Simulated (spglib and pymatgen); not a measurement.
LaGdB12 in P4/mmm

Space group P4/mmm (No. 123); a = b = 4.1271 Å, c = 8.2543 Å, α = β = γ = 90.00°

| atom | site | symmetry | x | y | z |
|---|---|---|---|---|---|
| La | 1b | 4/mmm | 0.0000 | 0.0000 | 0.5000 |
| Gd | 1a | 4/mmm | 0.0000 | 0.0000 | 0.0000 |
| B | 8t | .m. | 0.1994 | 0.5000 | 0.2478 |
| B | 2h | 4mm | 0.5000 | 0.5000 | 0.3992 |
| B | 2h | 4mm | 0.5000 | 0.5000 | 0.0988 |

Describe the stacking of atomic layers parallel to (100) and the surface mesh of an ideal cut.

Surface mesh 4.127 Å × 8.254 Å, angle 90.0°, area 34.07 Å². The stacking repeats (up to a lateral shift) every 4.127 Å. Layers (atoms within 0.1 Å grouped), per mesh:

| layer | height (Å) | atoms | gap to next (Å) |
|---|---|---|---|
| 1 | 0.00 | B8 | 1.24 |
| 2 | 1.24 | B2 | 0.82 |
| 3 | 2.06 | Gd La | 0.82 |
| 4 | 2.89 | B2 | 1.24 |

The structure is the DFT-relaxed one (GGA, GGA+U or r2SCAN) of Materials Project entry mp-1222806. By spglib and pymatgen, symprec 0.01 Å.
